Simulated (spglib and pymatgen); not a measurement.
# InAg(PSe3)2 structure problem

Data:

```
CELL_PARAMETERS angstrom
      6.58872     0.00000     0.00000
     -3.29436     5.70600     0.00000
      0.00000     0.00000    14.51091
ATOMIC_POSITIONS crystal
  In 0.00000 0.00000 0.25000
  In 0.00000 0.00000 0.75000
  Ag 0.66667 0.33333 0.25000
  Ag 0.33333 0.66667 0.75000
  P  0.66667 0.33333 0.67129
  P  0.33333 0.66667 0.32871
  P  0.66667 0.33333 0.82871
  P  0.33333 0.66667 0.17129
  Se 0.98188 0.32060 0.87307
  Se 0.01812 0.67940 0.12693
  Se 0.67940 0.66128 0.87307
  Se 0.32060 0.33872 0.12693
  Se 0.33872 0.01812 0.87307
  Se 0.66128 0.98188 0.12693
  Se 0.67940 0.01812 0.62693
  Se 0.32060 0.98188 0.37307
  Se 0.33872 0.32060 0.62693
  Se 0.66128 0.67940 0.37307
  Se 0.98188 0.66128 0.62693
  Se 0.01812 0.33872 0.37307
```

**Question.** What is the symmetry of this crystal? Give space group, standard cell and sites.

**Answer.** Trigonal, point group -3m, Pearson symbol hP20; the primitive cell holds 20 atoms. Sites, in one of the equivalent choices of origin:

Space group P-31c (No. 163); a = b = 6.5887 Å, c = 14.5109 Å, α = β = 90.00°, γ = 120.00°

```csv
atom,site,symmetry,x,y,z
In,2a,3.2,0.0000,0.0000,0.2500
Ag,2d,3.2,0.6667,0.3333,0.2500
P,4f,3..,0.3333,0.6667,0.1713
Se,12i,1,0.0181,0.3387,0.3731
```

The structure is the DFT-relaxed one (GGA, GGA+U or r2SCAN) of Materials Project entry mp-20902. By spglib and pymatgen, symprec 0.01 Å.
